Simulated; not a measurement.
# Static equation of state of random alloy of the wurtzite AlN-BN line, x = 0.2222 (72 atoms)

The cell holds 72 atoms: 28 Al, 36 N and 8 B. Its edges and angles: a = 9.163 Å, b = 9.039 Å, c = 9.626 Å, α = 90.1°, β = 91.0°, γ = 119.3°. It derives from AlN (wurtzite AlN-BN) and BN, repeated 3×3×2. The starting structure: Wurtzite AlN-BN: 72 atoms, 8 of 36 Al sites given to B at random, cell and internal coordinates interpolated linearly between the end members (Vegard's rule); not relaxed, displaced by a Gaussian of 0.02 Å. Lattice constants are starting values near those of PBE.

Calculated with an electronic-structure code: Kohn-Sham DFT, PBE, PAW (set soft_2), plane waves; cutoff 420 eV, Γ point, fixed occupations. Cell and atoms were relaxed first, to V0 = 9.6526 Å³ an atom at a residual P0 = 0.023 GPa. The cell was then scaled evenly, and the atoms were relaxed at each volume.

```
volume (Å³/atom)  pressure (GPa)
          8.6874           23.59
          9.0735               ?
          9.3630           6.510
          9.9422          -5.468
          10.232          -9.017
```

Task: Fit the third-order Birch–Murnaghan equation to the rows given and interpolate to the withheld row.

**Working.**

Take the Eulerian strain f = ½[(V0/V)^(2/3) − 1] and the normalised pressure F = (P − P0) / [3f(1 + 2f)^(5/2)]. The third-order Birch–Murnaghan equation is then the line F = B0 + (3/2)B0(B′ − 4) f, so u = f and v = F.

```
      u = f  v = F (GPa)
  0.0363828      181.125
  0.0102571      200.350
-0.00975623      197.094
 -0.0190504      174.327
```

With n = 4: mean u = 0.00445833, mean v = 188.224, Σ(u − ū)² = 0.0018075, Σ(u − ū)(v − v̄) = 0.044286. Slope b = 0.044286 / 0.0018075 = 24.501; intercept a = v̄ − b ū = 188.11.

So B0 = a = 188 GPa and B′ = 4 + 2b/(3a) = 4.09. At the withheld volume f = 0.02106, F = a + b f = 188.6 GPa, and P = P0 + 3f(1 + 2f)^(5/2) F.

Prediction at 9.0735: 13.23 GPa. The run gave 13.92 GPa, so the fit is low by 0.69 GPa (5.0 % of the value).

B′ = 4.1 lies in the range of 3 to 6 that is common for dense crystals. The series isn't one smooth equation of state: even a line fitted to all rows, the withheld one included, misses F by up to 7.8 %, the count of bonds changes along the series and an atom moves over 0.5 Å in some relaxation. B0 and B′ are then only the numbers of this fit, not moduli of the material. Among the rows given, the largest miss of the fit is at 8.6874, by 1.0 GPa (3.1 % of the range of the table).

Limits: Static cells at zero temperature; the cell shape is held. The program notes that the SCF threshold of these relaxations is loose for the stress. Only the Γ point is sampled, in a cell whose shortest periodic width is 8 Å.

Measured cost of this study's runs, whether or not they are used above (PBE, Al7B2N9, 72 atoms, k-mesh 1×1×1, cutoff 420 eV), all on 4 threads of Arm Neoverse V1, shared host:

| run | runs | wall time |
| --- | --- | --- |
| SCF and DOS | 1 | 6.3 s |
| relaxation of atoms | 5 | 21 to 41 s each |

[Logs are printed without paths, hosts, clocks, repeated set-up lines and the standing remarks that a program may print on its own settings, such as how far it seeks lower states.]

[Hosts, paths, dates, database ids (printed as entryN), source tags and the programs' standing remarks are cut or masked in the printed files.]
